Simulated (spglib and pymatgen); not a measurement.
# Tm(BRh)$_{4}$ in P4₂/nmc

Space group P4₂/nmc, origin choice 1 (No. 137); a = 5.326 Å, b = 5.326 Å, c = 7.445 Å, α = 90.00°, β = 90.00°, γ = 90.00°

| atom | site | symmetry | x | y | z |
|---|---|---|---|---|---|
| Tm | 2a | -4m2 | 0.0000 | 0.0000 | 0.0000 |
| B | 8g | .m. | 0.3315 | 0.0000 | 0.3517 |
| Rh | 8g | .m. | 0.0000 | 0.2484 | 0.3544 |

All Rh atoms are moved by 0.15 Å along [100], the rest is kept.

**Question.** What space group results, and how do the sites split?

**Answer.** Orthorhombic, point group mm2 (order 4, from 16), Pearson symbol oP18. (No energy is implied.) Sites in one of the equivalent settings:

Space group Pmn2₁ (No. 31); a = c = 5.326 Å, b = 7.445 Å, α = β = γ = 90.00°

```tsv
atom	site	symmetry	x	y	z
Tm	2a	m..	0.0000	0.7500	0.0000
B	2a	m..	0.0000	0.1017	0.3315
B	4b	1	0.3315	0.3983	0.0000
B	2a	m..	0.0000	0.1017	0.6685
Rh	2a	m..	0.0000	0.3956	0.7798
Rh	4b	1	0.2484	0.1044	0.0282
Rh	2a	m..	0.0000	0.3956	0.2765
```

Coordinates from mp-1105638 of the Materials Project (computed, not measured). (spglib and pymatgen; tolerance 0.01 Å.)
